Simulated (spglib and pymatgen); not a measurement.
**ScGe$_{2}$ in Cmcm**

```cif
data_Ge8Sc4
_chemical_formula_sum 'Sc4 Ge8'
_space_group_name_H-M_alt 'Cmcm'
_space_group_IT_number 63
_space_group_name_Hall '-C 2c 2'
_cell_length_a 3.85787
_cell_length_b 15.09228
_cell_length_c 3.79182
_cell_angle_alpha 90.000
_cell_angle_beta 90.000
_cell_angle_gamma 90.000
loop_
_atom_site_label
_atom_site_type_symbol
_atom_site_symmetry_multiplicity
_atom_site_Wyckoff_symbol
_atom_site_fract_x
_atom_site_fract_y
_atom_site_fract_z
_atom_site_occupancy
Sc1 Sc 4 c 0.00000 0.10315 0.75000 1
Ge1 Ge 4 c 0.00000 0.55544 0.25000 1
Ge2 Ge 4 c 0.00000 0.25212 0.25000 1
```

Question: How many optical modes are there at Γ, of which symmetry, and which show in IR and Raman spectra?

Answer: Point group mmm, 6 atoms in the primitive cell, 18 modes. Γ = 3Ag + 3B1g + 3B3g + 3B1u + 3B2u + 3B3u. Acoustic: B1u + B2u + B3u. IR active: 2B1u + 2B2u + 2B3u. Raman active: 3Ag + 3B1g + 3B3g. Silent: none. (Labels as in phonopy's character tables, standard setting.)

Structure: Materials Project mp-10212, relaxed with DFT. (spglib and pymatgen; tolerance 0.01 Å.)
